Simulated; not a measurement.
Cartesian coordinates (Å):
```xyz
27

C      1.4780    -2.0864    -1.2226
C      0.6472    -0.8260    -1.4994
Si     0.0773     0.0674     0.0532
C     -0.8881    -1.0868     1.1974
C     -2.1135    -1.7432     0.5449
C     -0.9600     1.5909    -0.3628
C     -0.2302     2.6301    -1.2252
O      1.5019     0.5505     0.8113
C      1.5712     1.2204     2.0429
H      2.3617    -1.8462    -0.6109
H      1.8319    -2.5607    -2.1526
H      0.8948    -2.8427    -0.6714
H      1.2338    -0.1088    -2.0998
H     -0.2419    -1.0712    -2.1082
H     -1.1970    -0.5179     2.0929
H     -0.1897    -1.8608     1.5624
H     -1.8278    -2.3522    -0.3285
H     -2.6486    -2.4070     1.2436
H     -2.8382    -0.9913     0.1915
H     -1.2909     2.0488     0.5876
H     -1.8869     1.2564    -0.8630
H     -0.8462     3.5262    -1.4060
H      0.0426     2.2161    -2.2095
H      0.7057     2.9588    -0.7455
H      2.6269     1.4336     2.2772
H      1.1572     0.6161     2.8729
H      1.0288     2.1857     2.0275
```
Charge 0, multiplicity 1.

These are frozen-core CCSD(T)/cc-pVDZ // B3LYP-D3(BJ)/def2-SVP values and carry that method's errors.

```
Property                        Value
----------------------  -------------
HF energy               -639.42251 Ha
MP2 correlation energy    -1.30266 Ha
```

Estimate the CCSD correlation energy, the (T) correction, the total energy and the T1 diagnostic.


- CCSD correlation energy = -1.41994 Ha
- (T) correction = -0.04129 Ha
- CCSD(T) total energy = -640.88373 Ha
- T1 diagnostic = 0.009
